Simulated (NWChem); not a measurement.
```
                SMILES    formula  geometry optimised at
-  -------------------  ---------  ---------------------
A         FB([SiH3])OC   CH6BFOSi          PBE0/def2-SVP
B  C[O][SnH]([Cl])[Cl]  CH4Cl2OSn    PBE-D3(BJ)/def2-SVP
C          O[Te][GeH3]    GeH4TeO          PBE0/def2-SVP
D    [CH3][SnH2][CH]=C     C3H8Sn          PBE0/def2-SVP
```

Question: Rank by dipole moment, lowest first, as NWChem gives it at PW91/def2-SVP; def2 core potentials past Kr. Flexible species stand in one conformer each, which need not be the lowest.

Answer: D (0.73 D), B (1.13 D), C (1.55 D), A (2.24 D)
